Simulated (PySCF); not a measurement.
Gas-phase reaction: HCN + 2 C2H2 (acetylene) + SiH4 = H3SiN(CH3)2 + 3 C

Energies from PySCF (xtb for GFN2), thermal terms from the rigid-rotor harmonic-oscillator model, ideal gas at 1 bar. † marks an energy on the PBE0/def2-TZVP geometry and frequencies; other levels use their own. MP2 freezes the core. Open shells (unrestricted): C (multiplicity 3); the rest are closed-shell singlets. GFN2 has no spin-polarisation term. Spin-orbit splitting is ignored; it lowers the true energy and changes the entropy of C. MP2 isn't extrapolated to the basis-set limit.

```json
[
 {"level": "BLYP/def2-TZVP†", "ΔH°(298 K), kJ": "(withheld)"},
 {"level": "GFN2-xTB", "ΔH°(298 K), kJ": "2009"},
 {"level": "HF/def2-TZVP†", "ΔH°(298 K), kJ": "(withheld)"},
 {"level": "M06-2X/def2-TZVP†", "ΔH°(298 K), kJ": "1487"},
 {"level": "MP2/def2-TZVPP†", "ΔH°(298 K), kJ": "(withheld)"},
 {"level": "PBE/def2-SVP", "ΔH°(298 K), kJ": "1571"},
 {"level": "PBE0/def2-QZVP†", "ΔH°(298 K), kJ": "1481"},
 {"level": "r2SCAN/def2-TZVP†", "ΔH°(298 K), kJ": "1470"},
 {"level": "ωB97M-V/def2-TZVP†", "ΔH°(298 K), kJ": "(withheld)"}
]
```

Task: Complete the blanks.

Result: 
- BLYP/def2-TZVP†, ΔH°(298 K), kJ: 1569
- HF/def2-TZVP†, ΔH°(298 K), kJ: 1000
- MP2/def2-TZVPP†, ΔH°(298 K), kJ: 1537
- ωB97M-V/def2-TZVP†, ΔH°(298 K), kJ: 1488
